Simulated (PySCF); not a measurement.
difluoro(methoxymethyl)borane (C2H5BF2O), SMILES COCB(F)F.

The structure is a stationary point at r2SCAN-D4/def2-SVP. Other conformers were not sampled.

Two levels are set side by side: PBE/def2-TZVP (PySCF) and PBE0/def2-TZVP (PySCF). Same geometry, gas phase. Differences are taken from unrounded values.

```json
[
 {"quantity": "orbital gap (eV)", "PBE0": "8.10"},
 {"quantity": "highest occupied level (eV)", "PBE0": "-7.82"},
 {"quantity": "lowest empty level (eV)", "PBE0": "0.28"},
 {"quantity": "dipole moment (D)", "PBE0": "2.41"},
 {"quantity": "mean polarisability (bohr³)", "PBE0": "42.7"}
]
```

What does PBE give, and how far is it from PBE0? (An estimate is asked for; the answer gives what the named calculation found.)


```json
[
 {"quantity": "orbital gap (eV)", "PBE": "5.39", "PBE minus PBE0": "-2.70"},
 {"quantity": "highest occupied level (eV)", "PBE": "-6.20", "PBE minus PBE0": "1.62"},
 {"quantity": "lowest empty level (eV)", "PBE": "-0.81", "PBE minus PBE0": "-1.09"},
 {"quantity": "dipole moment (D)", "PBE": "2.22", "PBE minus PBE0": "-0.19"},
 {"quantity": "mean polarisability (bohr³)", "PBE": "45.1", "PBE minus PBE0": "2.3"}
]
```

PBE's occupied levels lie high since its potential decays too fast outside the molecule; exact exchange lowers them and widens the gap. PBE's more diffuse valence density responds more strongly to a field. Differences between two approximate levels are no errors against the true value.

Rough cost on one machine, each run with all the roots and properties that it gave: PBE0 against PBE within a factor of 2.
